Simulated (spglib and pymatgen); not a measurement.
This cell was written in a non-standard basis with a shifted origin.

```
CELL_PARAMETERS angstrom
     17.78721    -3.66121    -5.49395
    -13.00000    -5.70495    -4.16824
     12.79293     6.28193     0.24890
ATOMIC_POSITIONS crystal
  Dy 0.91529 0.45930 0.64782
  Dy 0.75467 0.11992 0.67122
  Dy 0.40548 0.96911 0.87866
  Dy 0.76448 0.11011 0.16066
  Dy 0.41529 0.95930 0.34998
  Dy 0.26448 0.61011 0.44038
  Dy 0.25467 0.61992 0.96906
  Dy 0.90548 0.46911 0.15838
  Eu 0.07896 0.29563 0.58269
  Eu 0.57896 0.79563 0.76043
  Eu 0.59100 0.28359 0.73635
  Eu 0.09100 0.78359 0.55861
  S  0.12594 0.24865 0.14878
  S  0.20175 0.17284 0.70318
  S  0.62594 0.74865 0.00642
  S  0.04402 0.83057 0.31262
  S  0.46821 0.40638 0.61586
  S  0.35556 0.51903 0.08416
  S  0.70175 0.67284 0.14878
  S  0.92072 0.45387 0.31801
  S  0.54402 0.33057 0.17026
  S  0.74924 0.12535 0.00103
  S  0.42072 0.95387 0.65807
  S  0.24924 0.62535 0.66097
  S  0.31440 0.06019 0.23488
  S  0.96821 0.90638 0.17026
  S  0.81440 0.56019 0.16648
  S  0.85556 0.01903 0.15256
```

Task: Determine the space group and list the independent atoms.

Result: Orthorhombic, point group mmm, Pearson symbol oP28; the primitive cell holds 28 atoms. Sites, in one of the equivalent choices of origin:

Space group Pnma (No. 62); a = 11.8765 Å, b = 3.9670 Å, c = 14.2542 Å, α = β = γ = 90.00°

```tsv
atom	site	symmetry	x	y	z
Eu	4c	.m.	0.2440	0.7500	0.3389
Dy	4c	.m.	0.0705	0.7500	0.1101
Dy	4c	.m.	0.4197	0.2500	0.1011
S	4c	.m.	0.2090	0.2500	0.1788
S	4c	.m.	0.1332	0.2500	0.4728
S	4c	.m.	0.0206	0.2500	0.7158
S	4c	.m.	0.4143	0.2500	0.4200
```

The structure is the DFT-relaxed one (GGA, GGA+U or r2SCAN) of Materials Project entry mp-1193960. By spglib and pymatgen, symprec 0.01 Å.
